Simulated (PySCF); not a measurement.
Gas-phase reaction: CH3GeH3 + 3 C3H4 (allene) → Ge(CH3)4 + 6 CH

Method: PySCF energies plus ideal-gas RRHO corrections (1 bar). † marks an energy on the PBE0/def2-TZVP geometry and frequencies; other levels use their own. Open shells (unrestricted): CH (multiplicity 2, electronic degeneracy 4); the rest are closed-shell singlets. Spin-orbit splitting is ignored; it lowers the true energy and changes the entropy of CH. B3LYP is the form with VWN-RPA correlation. Ge: all electrons, no relativistic terms. The harmonic model lacks anharmonicity and excited electronic states, which grow with temperature; levels with a mode under 35 cm⁻¹ are left out. Internal rotation in CH3GeH3, Ge(CH3)4 is treated as a harmonic vibration of one conformer, which makes the entropy rough. Warning, spin contamination: CH (B3LYP/def2-TZVP†, BLYP/def2-TZVP†, PBE/def2-SVP, PBE/def2-TZVP†, PBE0/def2-SVP†, PBE0/def2-TZVP, LDA/def2-TZVP†, ωB97X-V/def2-TZVP†).

```tsv
level	ΔE electronic, kJ	ΔH°(298 K), kJ	ΔS°(298 K), J/K	ΔG°(1000 K), kJ
B3LYP/def2-TZVP†	2952	2876	478	2373
BLYP/def2-TZVP†	2984	2909	478	2405
PBE/def2-SVP	3193	3122	478	2621
PBE/def2-TZVP†	3131	3056	478	2552
PBE0/def2-SVP†	3079	3004	478	2500
PBE0/def2-TZVP	3023	2947	478	2443
LDA/def2-TZVP†	3527	3451	478	2948
ωB97X-V/def2-TZVP†	2919	2843	478	2339
```
ΔH° is lowest at ωB97X-V/def2-TZVP† and highest at LDA/def2-TZVP†. No reference value is set beside these.
